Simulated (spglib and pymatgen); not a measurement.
**Tb$_{3}$NiGe$_{2}$ structure problem**

```cif
data_Ge8Ni4Tb12
_chemical_formula_sum 'Tb12 Ni4 Ge8'
_space_group_name_H-M_alt 'Pnma'
_space_group_IT_number 62
_space_group_name_Hall '-P 2ac 2n'
_cell_length_a 11.41986
_cell_length_b 4.18557
_cell_length_c 11.27584
_cell_angle_alpha 90.000
_cell_angle_beta 90.000
_cell_angle_gamma 90.000
loop_
_atom_site_label
_atom_site_type_symbol
_atom_site_symmetry_multiplicity
_atom_site_Wyckoff_symbol
_atom_site_fract_x
_atom_site_fract_y
_atom_site_fract_z
_atom_site_occupancy
Tb1 Tb 4 c 0.38169 0.25000 0.44110 1
Tb2 Tb 4 c 0.05541 0.25000 0.37277 1
Tb3 Tb 4 c 0.21990 0.25000 0.69494 1
Ni1 Ni 4 c 0.12709 0.25000 0.12883 1
Ge1 Ge 4 c 0.01896 0.75000 0.18826 1
Ge2 Ge 4 c 0.19419 0.75000 0.49942 1
```

### Question
List the strongest reflections for Ag Kα radiation (λ = 0.560885 Å).

### Answer
Simulated powder pattern, Ag Kα, λ = 0.560885 Å (kinematic, ideal powder, no thermal factors, no anomalous dispersion; the 30 strongest lines at most, above 1 %, up to 2θ = 30°):

```json
[
 {"2θ (°)": "8.67", "I/Imax (%)": "19", "hkl": "(111)"},
 {"2θ (°)": "9.95", "I/Imax (%)": "46", "hkl": "(211)"},
 {"2θ (°)": "10.20", "I/Imax (%)": "49", "hkl": "(302)"},
 {"2θ (°)": "11.11", "I/Imax (%)": "56", "hkl": "(212)"},
 {"2θ (°)": "11.51", "I/Imax (%)": "100", "hkl": "(013)"},
 {"2θ (°)": "11.63", "I/Imax (%)": "33", "hkl": "(401)"},
 {"2θ (°)": "11.76", "I/Imax (%)": "43", "hkl": "(104)"},
 {"2θ (°)": "11.78", "I/Imax (%)": "39", "hkl": "(311)"},
 {"2θ (°)": "11.85", "I/Imax (%)": "33", "hkl": "(113)"},
 {"2θ (°)": "12.64", "I/Imax (%)": "28", "hkl": "(402)"},
 {"2θ (°)": "12.74", "I/Imax (%)": "20", "hkl": "(204)"},
 {"2θ (°)": "12.78", "I/Imax (%)": "84", "hkl": "(312)"},
 {"2θ (°)": "13.95", "I/Imax (%)": "49", "hkl": "(411)"},
 {"2θ (°)": "14.06", "I/Imax (%)": "21", "hkl": "(114)"},
 {"2θ (°)": "14.39", "I/Imax (%)": "18", "hkl": "(501)"},
 {"2θ (°)": "14.81", "I/Imax (%)": "16", "hkl": "(412)"},
 {"2θ (°)": "14.89", "I/Imax (%)": "30", "hkl": "(214)"},
 {"2θ (°)": "15.37", "I/Imax (%)": "22", "hkl": "(205)"},
 {"2θ (°)": "15.40", "I/Imax (%)": "70", "hkl": "(020)"},
 {"2θ (°)": "16.62", "I/Imax (%)": "25", "hkl": "(305)"},
 {"2θ (°)": "18.24", "I/Imax (%)": "32", "hkl": "(513)"},
 {"2θ (°)": "18.51", "I/Imax (%)": "21", "hkl": "(322)"},
 {"2θ (°)": "19.34", "I/Imax (%)": "17", "hkl": "(421)"},
 {"2θ (°)": "19.42", "I/Imax (%)": "23", "hkl": "(124)"},
 {"2θ (°)": "19.98", "I/Imax (%)": "16", "hkl": "(422)"},
 {"2θ (°)": "21.69", "I/Imax (%)": "15", "hkl": "(117)"},
 {"2θ (°)": "21.82", "I/Imax (%)": "16", "hkl": "(225)"},
 {"2θ (°)": "22.74", "I/Imax (%)": "20", "hkl": "(325)"},
 {"2θ (°)": "26.81", "I/Imax (%)": "17", "hkl": "(418)"},
 {"2θ (°)": "27.20", "I/Imax (%)": "16", "hkl": "(526)"}
]
```

The structure is the DFT-relaxed one (GGA, GGA+U or r2SCAN) of Materials Project entry mp-1191273. By spglib and pymatgen, symprec 0.01 Å.
